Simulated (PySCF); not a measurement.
Gas-phase reaction: C₂H₄ + 2 CH₃ → C₄H₁₀ (n-butane)

Computed with PySCF and rigid-rotor harmonic-oscillator thermochemistry at 1 bar. 'Table' is the NASA 1993 thermochemical table (part measured, part estimated). † marks an energy on the PBE0/def2-TZVP geometry and frequencies. Open shells (unrestricted): CH₃ (multiplicity 2); the rest are closed-shell singlets.

ωB97M-V/def2-TZVP† gives ΔH°(298 K) = -480.0 kJ.

### Question
What does LDA/def2-TZVP† give, and where does the table lie?

### Answer
LDA/def2-TZVP†: -594.3 kJ. Table: -472.1 kJ.
